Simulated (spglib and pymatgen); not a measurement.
# La(CuO$_{2}$)$_{2}$ structure problem

Data:

```cif
data_Cu4La2O8
_chemical_formula_sum 'La2 Cu4 O8'
_space_group_name_H-M_alt 'P 1'
_space_group_IT_number 1
_cell_length_a 6.37530
_cell_length_b 6.37530
_cell_length_c 5.83041
_cell_angle_alpha 116.616
_cell_angle_beta 116.616
_cell_angle_gamma 99.742
loop_
_space_group_symop_operation_xyz
  'x, y, z'
loop_
_atom_site_label
_atom_site_type_symbol
_atom_site_fract_x
_atom_site_fract_y
_atom_site_fract_z
_atom_site_occupancy
La1 La 0.12460 0.87540 0.25000 1
La2 La 0.87540 0.12460 0.75000 1
Cu1 Cu 0.50000 0.00000 0.00000 1
Cu2 Cu 0.00000 0.50000 0.50000 1
Cu3 Cu 0.50000 0.50000 0.00000 1
Cu4 Cu 0.50000 0.50000 0.50000 1
O1 O 0.82407 0.47265 0.67457 1
O2 O 0.17593 0.52735 0.32543 1
O3 O 0.52735 0.17593 0.82543 1
O4 O 0.47265 0.82407 0.17457 1
O5 O 0.69764 0.85278 0.88926 1
O6 O 0.30236 0.14722 0.11074 1
O7 O 0.14722 0.30236 0.61074 1
O8 O 0.85278 0.69764 0.38926 1
```

Q: Reduce this cell to its standard setting and name the space group.

A: Monoclinic, point group 2/m, Pearson symbol mS28; the primitive cell holds 14 atoms. Sites, in one of the equivalent choices of origin:

Space group C2/c (No. 15); a = 8.218 Å, b = 9.749 Å, c = 5.830 Å, α = 90.00°, β = 134.04°, γ = 90.00°

```json
[
 {"atom": "La", "site": "4e", "symmetry": "2", "x": "0.0000", "y": "0.1246", "z": "0.2500"},
 {"atom": "Cu", "site": "4c", "symmetry": "-1", "x": "0.2500", "y": "0.2500", "z": "0.0000"},
 {"atom": "Cu", "site": "4b", "symmetry": "-1", "x": "0.0000", "y": "0.5000", "z": "0.0000"},
 {"atom": "O", "site": "8f", "symmetry": "1", "x": "0.1484", "y": "0.3243", "z": "0.1746"},
 {"atom": "O", "site": "8f", "symmetry": "1", "x": "0.2248", "y": "0.0776", "z": "0.1107"}
]
```

Coordinates from mp-9416 of the Materials Project (computed, not measured). Analysis: spglib and pymatgen, 0.01 Å.
